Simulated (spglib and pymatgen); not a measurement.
Co(RhS2)2 in Fd-3m

```cif
data_Co8Rh16S32
_chemical_formula_sum 'Co8 Rh16 S32'
_space_group_name_H-M_alt 'Fd-3m :1'
_space_group_IT_number 227
_space_group_name_Hall 'F 4d 2 3 -1d'
_cell_length_a 9.68475
_cell_length_b 9.68475
_cell_length_c 9.68475
_cell_angle_alpha 90.000
_cell_angle_beta 90.000
_cell_angle_gamma 90.000
loop_
_atom_site_label
_atom_site_type_symbol
_atom_site_symmetry_multiplicity
_atom_site_Wyckoff_symbol
_atom_site_fract_x
_atom_site_fract_y
_atom_site_fract_z
_atom_site_occupancy
Co1 Co 8 a 0.00000 0.00000 0.00000 1
Rh1 Rh 16 d 0.62500 0.62500 0.62500 1
S1 S 32 e 0.37773 0.37773 0.37773 1
```

Task: How many optical modes are there at Γ, of which symmetry, and which show in IR and Raman spectra?

Result: Point group m-3m, 14 atoms in the primitive cell, 42 modes. Γ = A1g + Eg + T1g + 3T2g + 2A2u + 2Eu + 5T1u + 2T2u. Acoustic: T1u. IR active: 4T1u. Raman active: A1g + Eg + 3T2g. Silent: T1g + 2A2u + 2Eu + 2T2u. (Labels as in phonopy's character tables, standard setting.)

Task: State what symmetry allows for the dielectric, piezoelectric and elastic tensors.

Result: 
| Quantity | Value |
|---|---|
| Point group | m-3m |
| Centre of inversion | yes |
| Chiral (Sohncke) group | no |
| Spontaneous polarisation | forbidden |
| Dielectric tensor | 1 independent; non-zero ε11, ε22, ε33 |
| Piezoelectric tensor | all zero |
| Elastic tensor | 3 independent; non-zero C11, C12, C13, C22, C23, C33, C44, C55, C66 |

(Cartesian frame: a along x, b in the xy plane; Voigt indices.)

Coordinates from mp-1103852 of the Materials Project (computed, not measured). Worked out with spglib and pymatgen to 0.01 Å.
